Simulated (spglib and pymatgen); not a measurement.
**Er$_{2}$CdGe$_{2}$ structure problem**

```
CELL_PARAMETERS angstrom
      7.23069     0.00000     0.00000
      0.00000     7.23069     0.00000
      0.00000     0.00000     4.12634
ATOMIC_POSITIONS crystal
  Er 0.67838 0.17838 0.50000
  Er 0.32162 0.82162 0.50000
  Er 0.82162 0.67838 0.50000
  Er 0.17838 0.32162 0.50000
  Cd 0.50000 0.50000 0.00000
  Cd 0.00000 0.00000 0.00000
  Ge 0.12176 0.62176 0.00000
  Ge 0.87824 0.37824 0.00000
  Ge 0.37824 0.12176 0.00000
  Ge 0.62176 0.87824 0.00000
```

### Question
Compute the reciprocal basis b1, b2, b3 (a_i·b_j = 2π δ_ij).

### Answer
rows in 1/Å:
```
0.8690  0.0000  0.0000
0.0000  0.8690  0.0000
0.0000  0.0000  1.5227
```

Zone volume 1.150 Å⁻³.

### Question
Reduce the Γ-centred 6×6×8 Monkhorst–Pack mesh by symmetry and time reversal: how many points are left?

### Answer
50 of 288.

The structure is the DFT-relaxed one (GGA, GGA+U or r2SCAN) of Materials Project entry mp-1079052. By spglib and pymatgen, symprec 0.01 Å.
